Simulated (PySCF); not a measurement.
Gas-phase reaction: 3 CH₂NH + C₂H₂ (acetylene) = 3 HCN + 2 CH₄

Energies from PySCF, thermal terms from the rigid-rotor harmonic-oscillator model, ideal gas at 1 bar. † marks an energy on the PBE0/def2-TZVP geometry and frequencies; other levels use their own. CCSD(T) freezes the core. 6-31G* has spherical d functions here. All species are closed-shell singlets. B3LYP is the form with VWN-RPA correlation. CH₂NH: computed as isolated molecules; such fragments, hydroxides, amides, oligomers or adducts are transient or little studied in the gas. CCSD(T) isn't extrapolated to the basis-set limit; its ΔH°(298 K) is -282.6 kJ in def2-SVP and -262.5 kJ in def2-TZVPP. The harmonic model lacks anharmonicity and excited electronic states, which grow with temperature; levels with a mode under 35 cm⁻¹ are left out.

ΔH° and ΔS° at 298 K: B3LYP/6-31G* -265 kJ, 93 J/K; CCSD(T)/def2-SVP† -283 kJ, 95 J/K; HF/6-31G* -313 kJ, 95 J/K.

Problem. With the heat capacities included, give log10 K (1 bar) at 600, 800, 1200, 1600, 2000 K from B3LYP/6-31G*, CCSD(T)/def2-SVP†, HF/6-31G*.

Solution. 
```tsv
T (K)	B3LYP/6-31G*	CCSD(T)/def2-SVP†	HF/6-31G*
600	28.0	29.7	32.4
800	22.3	23.6	25.7
1200	16.6	17.5	18.9
1600	13.7	14.5	15.6
2000	12.0	12.6	13.5
```
